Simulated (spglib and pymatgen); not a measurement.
Space group P4/mmm (No. 123); a = 4.6854 Å, b = 4.6854 Å, c = 9.2496 Å, α = 90.00°, β = 90.00°, γ = 90.00°

| atom | site | symmetry | x | y | z |
|---|---|---|---|---|---|
| Ce | 1a | 4/mmm | 0.0000 | 0.0000 | 0.0000 |
| Y | 1b | 4/mmm | 0.0000 | 0.0000 | 0.5000 |
| In | 1c | 4/mmm | 0.5000 | 0.5000 | 0.0000 |
| In | 1d | 4/mmm | 0.5000 | 0.5000 | 0.5000 |
| In | 4i | 2mm. | 0.0000 | 0.5000 | 0.2532 |

**Question.** List the strongest reflections for Co Kα radiation (λ = 1.79026 Å).

**Answer.** Simulated powder pattern, Co Kα, λ = 1.79026 Å (kinematic, ideal powder, no thermal factors, no anomalous dispersion; the 30 strongest lines at most, above 1 %, up to 2θ = 90°):

| 2θ (°) | d (Å) | I/Imax (%) | hkl |
|---|---|---|---|
| 38.82 | 2.693 | 100 | (112) |
| 44.93 | 2.343 | 33 | (200) |
| 45.55 | 2.312 | 16 | (004) |
| 65.42 | 1.657 | 11 | (220) |
| 65.90 | 1.646 | 21 | (204) |
| 78.75 | 1.411 | 26 | (312) |
| 79.65 | 1.398 | 13 | (116) |
| 83.32 | 1.347 | 11 | (224) |

Coordinates from mp-1226769 of the Materials Project (computed, not measured). Analysis: spglib and pymatgen, 0.01 Å.
